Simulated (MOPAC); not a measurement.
MOPAC input (MNDO):

```
MNDO 1SCF CHARGE=1 GEO-OK AUX(PRECISION=9) THREADS=1
C3H9O

O     0.09041697 1    1.37791382 1   -0.18779456 1
C    -0.00982598 1   -0.13004891 1    0.40195624 1
H     0.91810424 1    1.83476373 1    0.04877502 1
H    -0.00181154 1    0.04836753 1    1.47563666 1
C    -1.32283362 1   -0.63858445 1   -0.10532915 1
C     1.22945583 1   -0.80489250 1   -0.09674474 1
H    -1.33371987 1   -0.70917591 1   -1.19240562 1
H     1.23837083 1   -0.87677422 1   -1.18375461 1
H    -2.16546243 1   -0.03824823 1    0.24093732 1
H     2.14052577 1   -0.31882789 1    0.25542016 1
H    -1.46007508 1   -1.64261112 1    0.30298611 1
H     1.23250793 1   -1.81806075 1    0.31204239 1
H    -0.67255296 1    1.93841150 1    0.04342497 1
```

Task: What heat of formation does the run end on, and which ionisation energy by Koopmans theorem?

Result: 130.18 kcal/mol; 18.22 eV.
